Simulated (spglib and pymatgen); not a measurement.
NaCeS2: a form to analyse

A powder of NaCeS₂ is tetragonal.

Simulated powder pattern, Cu Kα, λ = 1.54184 Å (kinematic, ideal powder, no thermal factors, no anomalous dispersion; the 18 strongest lines at most, above 1 %, up to 2θ = 90°):

```csv
2θ (°),I/Imax (%)
17.20,100
26.64,44
27.31,21
29.95,48
31.30,87
35.93,32
40.97,15
42.01,14
43.86,64
44.85,31
52.45,15
52.93,15
54.87,32
65.29,9.6
71.31,13
73.47,13
74.19,13
82.01,20
```

Q: Assign Miller indices and find the cell.

A: Centring I, a = 5.7161 Å, b = 5.7161 Å, c = 11.9356 Å, α = 90.00°, β = 90.00°, γ = 90.00°. Lines: 17.20° (101), 26.64° (112), 27.31° (103), 29.95° (004), 31.30° (200), 35.93° (211), 40.97° (105), 42.01° (213), 43.86° (204), 44.85° (220), 52.45° (215), 52.93° (312), 54.87° (224), 65.29° (400), 71.31° (208), 73.47° (404), 74.19° (420), 82.01° (424). The structure behind the pattern has space group I4₁/amd, origin choice 1 (No. 141); the lines alone need not fix it.

The structure is the DFT-relaxed one (GGA, GGA+U or r2SCAN) of Materials Project entry mp-36536. Worked out with spglib and pymatgen to 0.01 Å.
